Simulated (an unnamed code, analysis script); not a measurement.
# Calculated records

## Fixed-spin-moment curve of NaFeAs

Symmetry: P4/nmm, No. 129, tetragonal system. Conventional cell: a = 3.877 Å, b = 3.877 Å, c = 7.322 Å, α = 90.00°, β = 90.00°, γ = 90.00°. Na has 5 As at 2.94 to 3.14 Å and 4 Fe at 3.26 Å nearest. Fe has 4 As at 2.49 Å and 4 Fe at 2.74 Å and 4 Na at 3.26 Å nearest. Nearest to As lie 4 Fe at 2.49 Å and 5 Na at 2.94 to 3.14 Å. Farther neighbours are not listed.

```
Na Fe As
1.0
     3.87677    0.00000    0.00000
     0.00000    3.87677    0.00000
     0.00000    0.00000    7.32217
Na Fe As
2 2 2
Direct
  0.00000 0.50000 0.35718
  0.50000 0.00000 0.64282
  0.00000 0.00000 0.00000
  0.50000 0.50000 0.00000
  0.50000 0.00000 0.21372
  0.00000 0.50000 0.78628
```

```yaml
method: PBEsol, PAW set soft_1 (files made for PBE); collinear runs at fixed total moment and in a field on the spins (and 4 further levels or steps)
program: the unnamed code and analysis script 1
settings_of_one_run: cutoff 420 eV, 10×10×6 k-mesh, Fermi-Dirac occupations, smearing width 0.05 eV
notes: In doubt: the program’s search for lower states was switched off, so a lower magnetic state than those reached may exist.
state_of_the_free_run: ferromagnetic
net_moment_of_the_free_run: 4.65 μB
energy_of_the_free_run_from_the_state_without_spin: -404 meV a cell
lowest_of_the_fixed_moments_tried: M = 4.701 μB, -403 meV
dm_db_between_0_and_300_t: 0.511 μB a cell per 1000 T
```

At this level the system is magnetic: the free run keeps 2.31 μB on the largest site. No other order was typed. Among the fixed moments, E(M) falls 403 meV below the state without spin and is lowest near 4.701 μB on this grid.

Wall times in the study that this comes from, which may hold more runs than are used here (unnamed code, NaFeAs, 6 atoms, k-mesh 10×10×6, cutoff 420 eV), on shared hosts:

| run | level | charge | hardware | runs | wall time |
| --- | --- | --- | --- | --- | --- |
| SCF (altered settings) | PBEsol, spin-polarised | +10 | 2 threads of Arm Neoverse V2 | 1 | 49 s |
| SCF | PBEsol, spin-polarised | 0 | 1 thread of Arm Neoverse V2 | 14 | 51 to 87 s each |
| SCF, from a saved state | PBEsol, spin-polarised | 0 | 2 threads of Arm Neoverse V2 | 1 | 14 s |
| SCF | PBEsol | 0 | 1 thread of Arm Neoverse V2 | 2 | 23 to 24 s each |

Each time is that of one step. Some steps read the files of earlier runs, which need not all be listed here.

[Logs and program files are shortened in this print: banners, set-up blocks, solver, clock and traceback lines can be left out without a mark of their own.]

[Logs are printed without paths, hosts, clocks, repeated set-up lines and the standing remarks that a program may print on its own settings, such as how far it seeks lower states.]

[Hosts, paths, dates, database ids (printed as entryN), source tags and the programs' standing remarks are cut or masked in the printed files.]
